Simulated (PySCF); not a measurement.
Level of theory: PBE-D3(BJ)/def2-TZVP // PBE0-D4/def2-TZVP (PySCF 2.14.0). Isolated molecules, 0 K electronic values unless said otherwise. One relaxed conformer stands for a flexible species; it need not be the lowest. Excitations are Tamm–Dancoff values on a coarser integration grid. The basis has no diffuse functions, so Rydberg states are missing or too high.

Reference species (SMILES): `C(NC=O)=O` (O–C–N–C torsion 0°, C–N–C–O torsion 0°) (neutral, multiplicity 1).

```yaml
LUMO: -2.40 eV
S1 oscillator strength: 0.001
S1–T1 gap (TDA): 0.41 eV
T1 excitation (TDA): 3.41 eV
```

Changed species: `NC(O)=C=O`.

### Question
What does the change do to the LUMO, S1 oscillator strength, S1–T1 gap (TDA) and T1 excitation (TDA)?

### Answer
the LUMO increases by 0.30 eV, to -2.10 eV; the S1 oscillator strength hardly moves; the S1–T1 gap (TDA) goes up by 0.07 eV, to 0.48 eV; the T1 excitation (TDA) falls by 0.94 eV, to 2.47 eV.
